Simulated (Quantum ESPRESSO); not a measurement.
Rb2LiBiCl6, space group Fm-3m (No. 225):

```yaml
crystal:
  lattice:
    - [0.00000, 5.31407, 5.31407]
    - [5.31407, 0.00000, 5.31407]
    - [5.31407, 5.31407, 0.00000]
  atoms:
    - { symbol: Rb, position: [0.75000, 0.75000, 0.75000] }
    - { symbol: Rb, position: [0.25000, 0.25000, 0.25000] }
    - { symbol: Li, position: [0.50000, 0.50000, 0.50000] }
    - { symbol: Bi, position: [0.00000, 0.00000, 0.00000] }
    - { symbol: Cl, position: [0.74454, 0.25546, 0.25546] }
    - { symbol: Cl, position: [0.25546, 0.74454, 0.74454] }
    - { symbol: Cl, position: [0.25546, 0.74454, 0.25546] }
    - { symbol: Cl, position: [0.74454, 0.25546, 0.74454] }
    - { symbol: Cl, position: [0.25546, 0.25546, 0.74454] }
    - { symbol: Cl, position: [0.74454, 0.74454, 0.25546] }
```
The cell comes from the Materials Project (a computed structure). It is Rb2LiBiCl6 in Fm-3m; whether this form has been observed was not checked. Stability against distortions was not tested.

| site | Wyckoff letter | site symmetry |
|---|---|---|
| Rb | c | -43m |
| Li | b | m-3m |
| Bi | a | m-3m |
| Cl | e | 4mm |

Cores are frozen. Against all-electron runs on small test molecules, this scheme's |Vzz| missed by −3 to −9 % on Cl.

Question: Where does symmetry force the field gradient to vanish or to be axial, and what does a PBE PAW density (pw.x of a modified build of Quantum ESPRESSO, JTH datasets) with the all-electron reconstruction of Petrilli and co-workers give?

Answer: 
| site | by symmetry | Vzz (a.u.) | η_Q |
|---|---|---|---|
| Rb | vanishes (cubic site) | 0 | – |
| Li | vanishes (cubic site) | 0 | – |
| Bi | vanishes (cubic site) | 0 | – |
| Cl | axial, η = 0 (an axis of order 3 or more) | 1.046 | 0.00 |
